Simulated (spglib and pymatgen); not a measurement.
```cif
data_CuSc
_chemical_formula_sum 'Sc1 Cu1'
_space_group_name_H-M_alt 'Pm-3m'
_space_group_IT_number 221
_space_group_name_Hall '-P 4 2 3'
_cell_length_a 3.24087
_cell_length_b 3.24087
_cell_length_c 3.24087
_cell_angle_alpha 90.000
_cell_angle_beta 90.000
_cell_angle_gamma 90.000
loop_
_atom_site_label
_atom_site_type_symbol
_atom_site_symmetry_multiplicity
_atom_site_Wyckoff_symbol
_atom_site_fract_x
_atom_site_fract_y
_atom_site_fract_z
_atom_site_occupancy
Sc1 Sc 1 b 0.50000 0.50000 0.50000 1
Cu1 Cu 1 a 0.00000 0.00000 0.00000 1
```

Q: List the strongest reflections for Cu Kα radiation (λ = 1.54184 Å).

A: Simulated powder pattern, Cu Kα, λ = 1.54184 Å (kinematic, ideal powder, no thermal factors, no anomalous dispersion; the 30 strongest lines at most, above 1 %, up to 2θ = 90°):

```
2θ (°)  I/Imax (%)    hkl
------  ----------  -----
27.52          5.8  (100)
39.32          100  (110)
48.66          1.8  (111)
56.82           16  (200)
64.27          2.3  (210)
71.28           29  (211)
84.57          8.9  (220)
```

Coordinates from mp-1169 of the Materials Project (computed, not measured). Worked out with spglib and pymatgen to 0.01 Å.
